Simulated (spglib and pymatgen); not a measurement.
## Sr3(CoO3)2 in R-3c

Space group R-3c, hexagonal axes (No. 167); a = b = 9.601 Å, c = 10.707 Å, α = β = 90.00°, γ = 120.00°

```json
[
 {"atom": "Sr", "site": "18e", "symmetry": ".2", "x": "0.3694", "y": "0.3694", "z": "0.2500"},
 {"atom": "Co", "site": "6b", "symmetry": "-3.", "x": "0.0000", "y": "0.0000", "z": "0.0000"},
 {"atom": "Co", "site": "6a", "symmetry": "32", "x": "0.0000", "y": "0.0000", "z": "0.2500"},
 {"atom": "O", "site": "36f", "symmetry": "1", "x": "0.1666", "y": "0.1459", "z": "0.1162"}
]
```

Task: Do the factor-group analysis of the Γ-point phonons.

Result: Point group -3m, 22 atoms in the primitive cell, 66 modes. Γ = 4A1g + 6A2g + 10Eg + 5A1u + 7A2u + 12Eu. Acoustic: A2u + Eu. IR active: 6A2u + 11Eu. Raman active: 4A1g + 10Eg. Silent: 6A2g + 5A1u. (Labels as in phonopy's character tables, standard setting.)

Coordinates from mp-1192011 of the Materials Project (computed, not measured). Analysis: spglib and pymatgen, 0.01 Å.
